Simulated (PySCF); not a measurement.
Gas-phase reaction: 6 I2 + Si3O3 ⇌ 3 SiI4 + O3

Energies from PySCF, thermal terms from the rigid-rotor harmonic-oscillator model, ideal gas at 1 bar. † marks an energy on the PBE0/def2-TZVP geometry and frequencies. CCSD(T) freezes the core. All species are closed-shell singlets. I: scalar-relativistic def2 core potential, no spin-orbit coupling. Si3O3: computed as isolated molecules; such fragments, hydroxides, amides, oligomers or adducts are transient or little studied in the gas. CCSD(T) isn't extrapolated to the basis-set limit. The harmonic model lacks anharmonicity and excited electronic states, which grow with temperature; levels with a mode under 35 cm⁻¹ are left out. Strong static correlation: O3. Soft modes under 120 cm⁻¹ make the harmonic entropy rough for Si3O3, SiI4. Warning, large T1 diagnostic: O3 (CCSD(T)/def2-SVP†).

```csv
level,"ΔE electronic, kJ","ΔH°(298 K), kJ","ΔS°(298 K), J/K","ΔG°(1000 K), kJ"
BLYP/def2-TZVP†,268,278,-408,674
CCSD(T)/def2-SVP†,89,100,-408,496
HF/def2-TZVP†,421,431,-408,827
M06-2X/def2-TZVP†,212,222,-408,619
PBE/def2-TZVP†,46,57,-408,453
PBE0/def2-QZVP†,108,118,-408,515
PBE0/def2-SVP†,5,15,-408,412
r2SCAN/def2-TZVP†,23,34,-408,430
```
ΔH° is lowest at PBE0/def2-SVP† and highest at HF/def2-TZVP†. No reference value is set beside these.
